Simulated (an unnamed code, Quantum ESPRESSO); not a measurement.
## HfCd in the Bh ordering: electron–phonon coupling with Quantum ESPRESSO

Aim: mode couplings and λ of HfCd in the Bh ordering by double-delta sums in Quantum ESPRESSO. The first relaxation steps of the session are not shown, so no cell shown is the starting entry, unless a step says so.

Main program and level: the unnamed code and Quantum ESPRESSO 7.5; DFT PBE, scalar-relativistic, plane waves, PAW, in the first sound run; inputs show where later runs differ.

Report form: the programs' logs are mostly left out.

The structure was built from a prototype and need not be the compound's stable phase.

### Step 1. The cell after earlier relaxation steps

The structure is hexagonal, space group P-6m2 (No. 187). Conventional cell: a = 3.060 Å, b = 3.060 Å, c = 5.331 Å, α = 90.00°, β = 90.00°, γ = 120.00°. Nearest to Cd lie 6 Cd at 3.06 Å and 6 Hf at 3.20 Å. Nearest to Hf lie 6 Hf at 3.06 Å and 6 Cd at 3.20 Å. Farther neighbours are not listed.

### Step 2. Relaxing tightly for phonons

Phonons are second derivatives about the minimum, so the remaining forces must be small: the thresholds are tightened. Earlier relaxation steps are not shown.

The input, input.yaml:

```yaml
crystal:
  lattice:
    - [3.0599410369, 0.0, 0.0]
    - [-1.5299705184, 2.649986672, 0.0]
    - [0.0, 0.0, 5.3314341002]
  atoms:
    - { symbol: Cd, position: [0.3333333333, 0.6666666667, 0.25] }
    - { symbol: Hf, position: [0.6666666667, 0.3333333333, 0.75] }
kpoints:
  mp_grid: { grid: [12, 12, 6] }
hamiltonian:
  xc: pbe
scf:
  occupations: { method: methfessel_paxton, width: 0.2 }
output:
  forces: true
  stress: true
  eigenvalues: true
relax:
  adjacent_minimum: "off"
  f_tol: 0.001
  max_steps: 60
  cell: { stress_tol: 0.01 }
```

Run with:

```
> dft run input.yaml --threads 4 --pin off --max-ram 8192MiB --backend cpu --events-out ev --progress --plain --runs-dir out
```

It took 11 s on 4 threads of Arm Neoverse V2, shared host; peak memory 0.46 GiB; 40 s of CPU time.

Little changed from the start: no atom moved by 0.005 Å and no cell edge by 0.1 %.

Numbers from this step:

* pressure: -2.64e-5 GPa
* volume per atom: 21.61 Å³
* metallic on mesh: yes
* gap on the k-mesh: 0 eV

The largest force is now zero by symmetry and the largest stress component 2.2e-4 GPa.

### Step 3. Ground state with pw.x

ph.x needs a tightly converged ground state on the same k mesh; the cell is that of the step before.

This step: DFT PBE, scalar-relativistic, plane waves, GBRV ultrasoft pseudopotentials (Quantum ESPRESSO 7.5).

The input, pw.in:

```
&CONTROL
  calculation = 'scf'
  prefix      = 'x'
  outdir      = './tmp'
  pseudo_dir  = './pseudo'
  tprnfor     = .true.
  tstress     = .true.
/
&SYSTEM
  ibrav       = 4
  celldm(1)   = 5.78019125
  celldm(3)   = 1.74362199
  nat         = 2
  ntyp        = 2
  ecutwfc     = 45.0
  ecutrho     = 360.0
  occupations = 'smearing'
  smearing    = 'fd'
  degauss     = 0.00734986
  nbnd        = 22
/
&ELECTRONS
  conv_thr    = 1.0d-11
  mixing_beta = 0.5
/
ATOMIC_SPECIES
 Cd    112.4140  Cd.upf
 Hf    178.4900  Hf.upf
ATOMIC_POSITIONS crystal
 Cd     0.333333333   0.666666667   0.250000000
 Hf     0.666666667   0.333333333   0.750000000
K_POINTS automatic
 8 8 4 0 0 0
```

Run with:

```
> OMP_NUM_THREADS=1 mpirun -n 4 pw.x -nk 4 -in pw.in > pw.x.log
```

This step gave:

- pressure: 0.1557 GPa

With these potentials, mesh and smearing the cell is at 0.16 GPa.

### Step 4. Second program, linear response: Fermi–Dirac smearing of 0.1 eV

ph.x gives each mode's frequency and linewidth; λ of a mode follows from Gaussian double-delta sums over the k mesh, here at four widths.

The input, ph.in:

```
phonons and couplings
&INPUTPH
  prefix          = 'x'
  outdir          = './tmp'
  tr2_ph          = 1.0d-15
  fildyn          = 'x.dyn'
  fildvscf        = 'dvscf'
  ldisp           = .true.
  nq1             = 2
  nq2             = 2
  nq3             = 2
  electron_phonon = 'simple'
  el_ph_ngauss    = 0
  el_ph_sigma     = 0.00734986
  el_ph_nsigma    = 4
  alpha_mix(1)    = 0.5
  amass(1)        = 112.414
  amass(2)        = 178.49
/
```

Run with:

```
> OMP_NUM_THREADS=1 mpirun -n 4 ph.x -nk 4 -in ph.in > ph.x.log
```

Numbers from this step:

```yaml
highest_frequency_solved_or_plainly_interpolated: 144.7 cm⁻¹
omega_log_against_width: 11.52, 11.07, 11.05, 11.12 meV, at widths 0.1 to 0.4 eV
```

As ph.x prints them, no sum rule imposed; at the zone centre the sum is no linewidth. Double-delta sums:

```csv
q1,q2,q3,star,mode,omega (meV),"lambda_q, sigma 0.1 eV","lambda_q, sigma 0.2 eV","lambda_q, sigma 0.3 eV","lambda_q, sigma 0.4 eV",half width at sigma 0.2 (meV)
0,0,0,1,1,0.1287,0,0,0,0,0
0,0,0,1,2,0.5942,0,0,0,0,4.14e-5
0,0,0,1,3,0.5942,0,0,0,0,4.14e-5
0,0,0,1,4,8.62,0.1528,0.0626,0.0422,0.0349,0.00732
0,0,0,1,5,8.62,0.1528,0.0626,0.0422,0.0349,0.00732
0,0,0,1,6,17.94,0,3.00e-4,0.0013,0.003,1.65e-4
0,0,-0.5,1,1,5.283,2.00e-4,0.0411,0.08,0.0908,0.00182
0,0,-0.5,1,2,5.283,2.00e-4,0.0411,0.08,0.0908,0.00182
0,0,-0.5,1,3,6.272,0.0422,0.0825,0.0655,0.0518,0.005087
0,0,-0.5,1,4,6.272,0.0422,0.0825,0.0655,0.0518,0.005087
0,0,-0.5,1,5,11.97,0.0024,0.0301,0.0342,0.0283,0.006782
0,0,-0.5,1,6,14.02,0.0203,0.0295,0.0214,0.0185,0.009098
0,-0.5,0,3,1,8.825,0.0092,0.0467,0.0527,0.0562,0.005707
0,-0.5,0,3,2,9.986,0.0013,0.0294,0.0525,0.0791,0.004591
0,-0.5,0,3,3,11.49,0.0702,0.2346,0.2978,0.3842,0.04864
0,-0.5,0,3,4,12.88,0.0015,0.0244,0.086,0.1324,0.006369
0,-0.5,0,3,5,14.64,1.00e-4,0.0051,0.0234,0.0436,0.001696
0,-0.5,0,3,6,17.09,0.0054,0.021,0.0271,0.0282,0.009636
0,-0.5,-0.5,3,1,9.366,3.00e-4,0.0307,0.0399,0.0359,0.004218
0,-0.5,-0.5,3,2,9.928,0.0036,0.0479,0.179,0.3,0.007403
0,-0.5,-0.5,3,3,11.04,4.00e-4,0.0096,0.0559,0.1115,0.001861
0,-0.5,-0.5,3,4,12.25,0.2076,0.2862,0.2412,0.2328,0.06741
0,-0.5,-0.5,3,5,13.8,0.0223,0.0403,0.0808,0.1262,0.01203
0,-0.5,-0.5,3,6,17.82,5.00e-4,0.0249,0.039,0.0408,0.01241
```

Mean over the q mesh without its centre; few wavevectors enter, so none of the widths can be taken as converged. Coupling constant λ, lambda against Gaussian width:

```csv
Gaussian width (eV),"coupling constant λ, lambda"
0.100,0.153
0.200,0.387
0.300,0.553
0.400,0.721
```

λ runs from 0.153 at 0.1 eV to 0.721 at 0.4 eV.

### Step 5. Ground state with pw.x

pw.in, as its differences from that of step 3:

```diff
@@ -14,4 +14,4 @@
   ntyp        = 2
-  ecutwfc     = 45.0
-  ecutrho     = 360.0
+  ecutwfc     = 25.0
+  ecutrho     = 200.0
   occupations = 'smearing'
```

Run with:

```
> OMP_NUM_THREADS=1 mpirun -n 4 pw.x -nk 4 -in pw.in > pw.x.log
```

Numbers from this step:

```
pressure : -4.471 GPa
```

With these potentials, mesh and smearing the cell is at -4.5 GPa; at this low cutoff most of that is Pulay stress.

### Step 6. Second program, linear response: Fermi–Dirac smearing of 0.1 eV (run 2)

ph.in is that of step 4.

Run with:

```
> OMP_NUM_THREADS=1 mpirun -n 4 ph.x -nk 4 -in ph.in > ph.x.log
```

This step gave:

```
omega log against width : 11.73, 11.29, 11.33, 11.43 meV, at widths 0.1 to 0.4 eV
```

As ph.x prints them, no sum rule imposed; at the zone centre the sum is no linewidth. Double-delta sums:

```csv
q1,q2,q3,star,mode,omega (meV),"lambda_q, sigma 0.1 eV","lambda_q, sigma 0.2 eV","lambda_q, sigma 0.3 eV","lambda_q, sigma 0.4 eV",half width at sigma 0.2 (meV)
0,0,0,1,1,-1.3,0,0,0,0,0
0,0,0,1,2,-0.5674,0,0,0,0,4.14e-5
0,0,0,1,3,-0.5674,0,0,0,0,4.14e-5
0,0,0,1,4,8.576,0.1542,0.0631,0.0426,0.0352,0.007279
0,0,0,1,5,8.576,0.1542,0.0631,0.0426,0.0352,0.007279
0,0,0,1,6,17.94,0,3.00e-4,0.0013,0.003,1.65e-4
0,0,-0.5,1,1,5.354,2.00e-4,0.0401,0.0779,0.0883,0.00182
0,0,-0.5,1,2,5.354,2.00e-4,0.0401,0.0779,0.0883,0.00182
0,0,-0.5,1,3,6.26,0.0416,0.0827,0.0658,0.052,0.005087
0,0,-0.5,1,4,6.26,0.0416,0.0827,0.0658,0.052,0.005087
0,0,-0.5,1,5,12.09,0.0023,0.0295,0.0336,0.0277,0.006741
0,0,-0.5,1,6,14.02,0.0199,0.0293,0.0214,0.0185,0.009016
0,-0.5,0,3,1,8.861,0.0093,0.0466,0.0517,0.0545,0.005749
0,-0.5,0,3,2,10.06,0.0013,0.0288,0.0511,0.0769,0.004549
0,-0.5,0,3,3,12,0.0628,0.2146,0.2729,0.3521,0.04851
0,-0.5,0,3,4,13.02,0.0014,0.0238,0.0846,0.1305,0.006328
0,-0.5,0,3,5,14.73,1.00e-4,0.0051,0.0233,0.0435,0.001737
0,-0.5,0,3,6,17.11,0.0053,0.0209,0.0271,0.0283,0.009595
0,-0.5,-0.5,3,1,9.389,3.00e-4,0.0305,0.0396,0.0356,0.004218
0,-0.5,-0.5,3,2,10.29,0.0033,0.0408,0.1498,0.2498,0.006782
0,-0.5,-0.5,3,3,11.29,4.00e-4,0.0088,0.0523,0.105,0.001778
0,-0.5,-0.5,3,4,12.45,0.2021,0.2782,0.2341,0.2259,0.0677
0,-0.5,-0.5,3,5,14.02,0.0213,0.0408,0.0873,0.1381,0.01261
0,-0.5,-0.5,3,6,17.88,5.00e-4,0.0248,0.0391,0.0411,0.01245
```

Mean over the q mesh without its centre; few wavevectors enter, so none of the widths can be taken as converged. Coupling constant λ, lambda against Gaussian width:

```csv
Gaussian width (eV),"coupling constant λ, lambda"
0.100,0.147
0.200,0.371
0.300,0.526
0.400,0.681
```

λ runs from 0.147 at 0.1 eV to 0.681 at 0.4 eV.

### Step 7. Electron–phonon run: Fermi–Dirac smearing of 0.1 eV

A first run on coarse meshes.

This step: DFT PBE, scalar-relativistic, plane waves, PAW (unnamed code).

The input, input.yaml:

```yaml
crystal:
  lattice:
    - [3.0587454823, 0.0, 0.0]
    - [-1.5293727411, 2.6489512914, 0.0]
    - [0.0, 0.0, 5.3332958768]
  atoms:
    - { symbol: Cd, position: [0.3333333333, 0.6666666667, 0.25] }
    - { symbol: Hf, position: [0.6666666667, 0.3333333333, 0.75] }
kpoints:
  mp_grid: { grid: [6, 6, 4] }
hamiltonian:
  xc: pbe
scf:
  occupations: { method: fermi_dirac, width: 0.1 }
output:
  eigenvalues: true
phonons:
  method: dfpt
  qmesh: [2, 2, 2]
  temperatures: { t_max: 1000, t_step: 50 }
  qpath:
    path:
      - [[0.0, 0.0, 0.0], [0.5, 0.0, 0.0], [0.33333333, 0.33333333, 0.0], [0.0, 0.0, 0.0], [0.0, 0.0, 0.5], [0.5, 0.0, 0.5], [0.33333333, 0.33333333, 0.5], [0.0, 0.0, 0.5]]
      - [[0.5, 0.0, 0.5], [0.5, 0.0, 0.0]]
      - [[0.33333333, 0.33333333, 0.5], [0.33333333, 0.33333333, 0.0]]
    npoints: 10
  electrical_resistivity:
    mesh: [12, 12, 8]
    temperatures: [20.0, 50.0, 77.0, 100.0, 150.0, 200.0, 300.0, 400.0, 600.0, 800.0]
  electron_occupations: "off"
```

Run with:

```
> dft run input.yaml --threads 4 --pin off --max-ram 8192MiB --backend cpu --events-out ev --progress --plain --runs-dir out
```

Elapsed: 34 s, on 4 threads; peak memory 0.57 GiB.

The run ended with an error.

The program's message: “electrical resistivity: the mode of lowest frequency at the wavevector [0.0000, -0.5000, -0.5000] is imaginary, -35.46 cm⁻¹ (written negative): the force constants describe an unstable lattice; relax …”

The run stops because a mode is imaginary on the scattering mesh, where no scattering rate is defined; denser k meshes, other smearings and, between solved wavevectors, finer q meshes show whether the instability is real.

### Step 8. Ground state with pw.x

This step: DFT PBE, scalar-relativistic, plane waves, GBRV ultrasoft pseudopotentials (Quantum ESPRESSO 7.5).

pw.in, as its differences from that of step 5:

```diff
@@ -14,4 +14,4 @@
   ntyp        = 2
-  ecutwfc     = 25.0
-  ecutrho     = 200.0
+  ecutwfc     = 45.0
+  ecutrho     = 360.0
   occupations = 'smearing'
@@ -32,2 +32,2 @@
 K_POINTS automatic
- 8 8 4 0 0 0
+ 12 12 6 0 0 0
```

The mesh is denser.

Run with:

```
> OMP_NUM_THREADS=1 mpirun -n 4 pw.x -nk 4 -in pw.in > pw.x.log
```

Numbers from this step:

```
pressure : 0.329 GPa
```

With these potentials, mesh and smearing the cell is at 0.33 GPa.

### Step 9. Second program, linear response: Fermi–Dirac smearing of 0.1 eV (run 3)

ph.in, as its differences from that of step 6:

```diff
@@ -8,4 +8,4 @@
   ldisp           = .true.
-  nq1             = 2
-  nq2             = 2
+  nq1             = 3
+  nq2             = 3
   nq3             = 2
```

Run with:

```
> OMP_NUM_THREADS=1 mpirun -n 4 ph.x -nk 4 -in ph.in > ph.x.log
```

Numbers from this step:

```yaml
highest_frequency_solved_or_plainly_interpolated: 144.8 cm⁻¹
omega_log_against_width: 11.33, 11.09, 10.64, 10.46 meV, at widths 0.1 to 0.4 eV
```

As ph.x prints them, no sum rule imposed; at the zone centre the sum is no linewidth. Double-delta sums:

```csv
q1,q2,q3,star,mode,omega (meV),"lambda_q, sigma 0.1 eV","lambda_q, sigma 0.2 eV","lambda_q, sigma 0.3 eV","lambda_q, sigma 0.4 eV",half width at sigma 0.2 (meV)
0,0,0,1,1,-0.1331,0,0,0,0,4.14e-5
0,0,0,1,2,0.5634,0,0,0,0,4.14e-5
0,0,0,1,3,0.5634,0,0,0,0,4.14e-5
0,0,0,1,4,8.562,0.1174,0.0676,0.0539,0.0443,0.01071
0,0,0,1,5,8.562,0.1174,0.0676,0.0539,0.0443,0.01071
0,0,0,1,6,17.95,0.0018,0.0067,0.0069,0.0072,0.004632
0,0,-0.5,1,1,5.121,0.0055,0.014,0.0593,0.0899,7.86e-4
0,0,-0.5,1,2,5.121,0.0055,0.014,0.0593,0.0899,7.86e-4
0,0,-0.5,1,3,6.307,0.0028,0.0052,0.0208,0.0323,4.55e-4
0,0,-0.5,1,4,6.307,0.0028,0.0052,0.0208,0.0323,4.55e-4
0,0,-0.5,1,5,12.06,0.0022,0.0019,0.0085,0.0153,6.20e-4
0,0,-0.5,1,6,14.11,0.0036,0.0013,0.0048,0.0098,5.79e-4
0,0.3333,0,6,1,6.802,0.0173,0.1376,0.2111,0.2322,0.01373
0,0.3333,0,6,2,7.454,0.0416,0.1051,0.1322,0.1424,0.01261
0,0.3333,0,6,3,10.71,0.0229,0.0655,0.0974,0.1149,0.01621
0,0.3333,0,6,4,13.5,0.1804,0.2119,0.1749,0.1587,0.08342
0,0.3333,0,6,5,14.86,0.0339,0.0409,0.0374,0.0378,0.01952
0,0.3333,0,6,6,15.75,0.0222,0.0351,0.0352,0.0335,0.01882
0,0.3333,-0.5,6,1,8.597,0.0016,0.0061,0.0136,0.0212,9.93e-4
0,0.3333,-0.5,6,2,10.21,0.0376,0.0765,0.1321,0.1646,0.0172
0,0.3333,-0.5,6,3,10.81,0.0204,0.0256,0.0361,0.0504,0.006452
0,0.3333,-0.5,6,4,11.47,0.0736,0.087,0.0839,0.0879,0.02473
0,0.3333,-0.5,6,5,15.36,0.0722,0.0668,0.0693,0.0805,0.03404
0,0.3333,-0.5,6,6,15.72,0.005,0.0112,0.0215,0.0335,0.005997
0.3333,0.3333,0,2,1,10.61,4.777,1.643,0.965,0.7001,0.3992
0.3333,0.3333,0,2,2,12.01,3.66,1.28,0.7252,0.529,0.3987
0.3333,0.3333,0,2,3,12.07,0.0048,0.0204,0.0267,0.0306,0.00641
0.3333,0.3333,0,2,4,13.25,0.131,0.0817,0.0691,0.061,0.03093
0.3333,0.3333,0,2,5,14.66,0.0043,0.0315,0.0463,0.0467,0.0146
0.3333,0.3333,0,2,6,14.94,0.1443,0.0664,0.0484,0.0391,0.03201
0.3333,0.3333,-0.5,2,1,8.708,0.0802,0.0551,0.125,0.1829,0.009016
0.3333,0.3333,-0.5,2,2,10.33,1.649,0.4883,0.2544,0.2087,0.1127
0.3333,0.3333,-0.5,2,3,10.9,3.143,0.995,0.5542,0.4555,0.2553
0.3333,0.3333,-0.5,2,4,13.64,1.163,0.3775,0.1973,0.154,0.1517
0.3333,0.3333,-0.5,2,5,14.94,0.004,0.0024,0.0045,0.0061,0.001158
0.3333,0.3333,-0.5,2,6,14.97,0.0195,0.014,0.0335,0.0511,0.006741
```

Mean over the q mesh without its centre; few wavevectors enter, so none of the widths can be taken as converged. The coupling constant λ, lambda by Gaussian width:

```csv
Gaussian width (eV),"coupling constant λ, lambda"
0.100,1.93
0.200,0.904
0.300,0.738
0.400,0.714
```

λ runs from 1.93 at 0.1 eV to 0.714 at 0.4 eV.

### Step 10. Outcome

```json
{
  "phonon run of the rows without a label of their own": "PBE, q 3×3×2, k 12×12×6",
  "coupling λ by Gaussian sums at 0.2 eV, Quantum ESPRESSO, GBRV, cutoff 612 eV, q 2×2×2, k 8×8×4": "0.387",
  "coupling λ by Gaussian sums at 0.2 eV, Quantum ESPRESSO, GBRV, cutoff 340 eV, q 2×2×2, k 8×8×4": "0.371",
  "coupling λ by Gaussian sums at 0.2 eV, Quantum ESPRESSO, GBRV, cutoff 612 eV, q 3×3×2, k 12×12×6": "0.904"
}
```

Under gradient-corrected functionals ph.x can misplace modes where the density is low; no frozen-phonon run checks these frequencies. In the last run that gave them, λ from the Gaussian sums still varies by a factor of 2.7 between widths of 0.1 and 0.4 eV; these sums hold few wavevectors and leave out the zone centre. Spin–orbit coupling, left out here, matters for Hf. The structure was built by hand as an ordered model, and its stability against other phases was not tested.

[Logs are printed without paths, hosts, clocks, repeated set-up lines and the standing remarks that a program may print on its own settings, such as how far it seeks lower states.]

[Hosts, paths, dates, database ids (printed as entryN), source tags and the programs' standing remarks are cut or masked in the printed files.]
